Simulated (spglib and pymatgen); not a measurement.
Space group R-3c, hexagonal axes (No. 167); a = b = 9.7392 Å, c = 11.5862 Å, α = β = 90.00°, γ = 120.00°

| atom | site | symmetry | x | y | z |
|---|---|---|---|---|---|
| Sr | 18e | .2 | 0.3687 | 0.3687 | 0.7500 |
| In | 6a | 32 | 0.0000 | 0.0000 | 0.2500 |
| Rh | 6b | -3. | 0.0000 | 0.0000 | 0.0000 |
| O | 36f | 1 | 0.1751 | 0.0202 | 0.1147 |

Decompose the zone-centre vibrations into irreducible representations and say which are IR or Raman active.

Point group -3m, 22 atoms in the primitive cell, 66 modes. Γ = 4A1g + 6A2g + 10Eg + 5A1u + 7A2u + 12Eu. Acoustic: A2u + Eu. IR active: 6A2u + 11Eu. Raman active: 4A1g + 10Eg. Silent: 6A2g + 5A1u. (Labels as in phonopy's character tables, standard setting.)

Which tensor components does the point group allow?


| Item | Result |
|---|---|
| Point group | -3m |
| Centre of inversion | yes |
| Chiral (Sohncke) group | no |
| Spontaneous polarisation | forbidden |
| Dielectric tensor | 2 independent; non-zero ε11, ε22, ε33 |
| Piezoelectric tensor | all zero |
| Elastic tensor | 6 independent; non-zero C11, C12, C13, C14, C22, C23, C24, C33, C44, C55, C56, C66 |

(Cartesian frame: a along x, b in the xy plane; Voigt indices.)

Coordinates from mp-669389 of the Materials Project (computed, not measured). Worked out with spglib and pymatgen to 0.01 Å.
